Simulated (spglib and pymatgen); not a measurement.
Film: Sr4GaSi3, Pmm2 (No. 25), a = 4.1476 Å, b = 4.7882 Å, c = 11.5075 Å, α = β = γ = 90.00°.

Substrate: Pt, Fm-3m (No. 225), a = b = c = 3.9432 Å, α = β = γ = 90.00°; face (001).

Problem. How well do low-index faces of Sr4GaSi3 match Pt (001)? Give a small common cell within about 3 % in length and 1 % in angle.

Solution. Several could match; the one computed here: lattice matching after Zur and McGill, cells up to 250 Å², about 3 % in length and 1 % in angle, strain as put on the film; geometry alone, chemistry at the interface ignored.

```
film face  film meshes  substrate meshes  area (Å²)  side 1 (Å)  side 2 (Å)  angle (°)  strain 1 (%)  strain 2 (%)
---------  -----------  ----------------  ---------  ----------  ----------  ---------  ------------  ------------
(100)                4                30      233.2       11.83       19.72       90.0          +2.8          +2.9
(010)             none                 –          –           –           –          –             –             –
(001)                6                15      116.6        8.36       13.94       90.0          +0.8          -2.9
(110)             none                 –          –           –           –          –             –             –
```

Pt: Structure: Materials Project mp-126, relaxed with DFT.

Structure: Materials Project mp-1218379, relaxed with DFT. Worked out with spglib and pymatgen to 0.01 Å.
